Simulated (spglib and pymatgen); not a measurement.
# La2Au in Pnma

Space group Pnma (No. 62); a = 7.462 Å, b = 5.178 Å, c = 9.489 Å, α = 90.00°, β = 90.00°, γ = 90.00°

| atom | site | symmetry | x | y | z |
|---|---|---|---|---|---|
| La | 4c | .m. | 0.1492 | 0.7500 | 0.0928 |
| La | 4c | .m. | 0.0000 | 0.2500 | 0.3279 |
| Au | 4c | .m. | 0.2416 | 0.7500 | 0.4091 |

Q: Expand the sites to the full conventional cell.

A: 12 atoms, in fractional coordinates:

```json
[
 {"atom": "La", "x": "0.1492", "y": "0.7500", "z": "0.0928"},
 {"atom": "La", "x": "0.3508", "y": "0.2500", "z": "0.5928"},
 {"atom": "La", "x": "0.6492", "y": "0.7500", "z": "0.4072"},
 {"atom": "La", "x": "0.8508", "y": "0.2500", "z": "0.9072"},
 {"atom": "La", "x": "0.0000", "y": "0.2500", "z": "0.3279"},
 {"atom": "La", "x": "0.0000", "y": "0.7500", "z": "0.6721"},
 {"atom": "La", "x": "0.5000", "y": "0.2500", "z": "0.1721"},
 {"atom": "La", "x": "0.5000", "y": "0.7500", "z": "0.8279"},
 {"atom": "Au", "x": "0.2416", "y": "0.7500", "z": "0.4091"},
 {"atom": "Au", "x": "0.2584", "y": "0.2500", "z": "0.9091"},
 {"atom": "Au", "x": "0.7416", "y": "0.7500", "z": "0.0909"},
 {"atom": "Au", "x": "0.7584", "y": "0.2500", "z": "0.5909"}
]
```

Structure: Materials Project mp-1103395, relaxed with DFT. Worked out with spglib and pymatgen to 0.01 Å.
